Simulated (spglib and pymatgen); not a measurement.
## HfNCl: a form to analyse

An unreduced description of a crystal follows.

```cif
data_Cl2Hf2N2
_chemical_formula_sum 'Cl2 Hf2 N2'
_space_group_name_H-M_alt 'P 1'
_space_group_IT_number 1
_cell_length_a 3.56459
_cell_length_b 9.74300
_cell_length_c 10.37460
_cell_angle_alpha 144.431
_cell_angle_beta 69.904
_cell_angle_gamma 79.459
loop_
_space_group_symop_operation_xyz
  'x, y, z'
loop_
_atom_site_label
_atom_site_type_symbol
_atom_site_fract_x
_atom_site_fract_y
_atom_site_fract_z
_atom_site_occupancy
Cl1 Cl 0.96087 0.17943 0.28974 1
Cl2 Cl 0.96087 0.74500 0.50695 1
Hf1 Hf 0.96087 0.20467 0.77711 1
Hf2 Hf 0.96087 0.71975 0.01957 1
N1 N 0.96087 0.56909 0.09490 1
N2 N 0.96087 0.35533 0.70178 1
```

Question: Reduce this cell to its standard setting and name the space group.

Answer: Trigonal, point group -3m, Pearson symbol hR6; the primitive cell holds 6 atoms. Sites, in one of the equivalent choices of origin:

Space group R-3m, hexagonal axes (No. 166); a = b = 3.565 Å, c = 28.569 Å, α = β = 90.00°, γ = 120.00°

```
atom  site  symmetry       x       y       z
----  ----  --------  ------  ------  ------
Hf      6c        3m  0.0000  0.0000  0.1212
N       6c        3m  0.0000  0.0000  0.1966
Cl      6c        3m  0.0000  0.0000  0.3914
```

Coordinates from mp-541911 of the Materials Project (computed, not measured). Analysis: spglib and pymatgen, 0.01 Å.
